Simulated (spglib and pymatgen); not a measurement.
**Sr₂B₄Rh₅ in Fmmm**

Space group Fmmm (No. 69); a = 5.5418 Å, b = 10.0781 Å, c = 11.2615 Å, α = β = γ = 90.00°

```json
[
 {"atom": "Sr", "site": "8i", "symmetry": "mm2", "x": "0.0000", "y": "0.0000", "z": "0.1438"},
 {"atom": "B", "site": "16m", "symmetry": "m..", "x": "0.0000", "y": "0.3354", "z": "0.1284"},
 {"atom": "Rh", "site": "4b", "symmetry": "mmm", "x": "0.5000", "y": "0.5000", "z": "0.5000"},
 {"atom": "Rh", "site": "8e", "symmetry": "..2/m", "x": "0.2500", "y": "0.2500", "z": "0.0000"},
 {"atom": "Rh", "site": "8f", "symmetry": "222", "x": "0.2500", "y": "0.2500", "z": "0.2500"}
]
```

Task: Decompose the zone-centre vibrations into irreducible representations and say which are IR or Raman active.

Result: Point group mmm, 11 atoms in the primitive cell, 33 modes. Γ = 3Ag + 2B1g + 3B2g + 4B3g + 2Au + 6B1u + 7B2u + 6B3u. Acoustic: B1u + B2u + B3u. IR active: 5B1u + 6B2u + 5B3u. Raman active: 3Ag + 2B1g + 3B2g + 4B3g. Silent: 2Au. (Labels as in phonopy's character tables, standard setting.)

Task: State what symmetry allows for the dielectric, piezoelectric and elastic tensors.

Result: 
| Quantity | Result |
|---|---|
| Point group | mmm |
| Centre of inversion | yes |
| Chiral (Sohncke) group | no |
| Spontaneous polarisation | forbidden |
| Dielectric tensor | 3 independent; non-zero ε11, ε22, ε33 |
| Piezoelectric tensor | all zero |
| Elastic tensor | 9 independent; non-zero C11, C12, C13, C22, C23, C33, C44, C55, C66 |

(Cartesian frame: a along x, b in the xy plane; Voigt indices.)

Coordinates from mp-8896 of the Materials Project (computed, not measured). By spglib and pymatgen, symprec 0.01 Å.
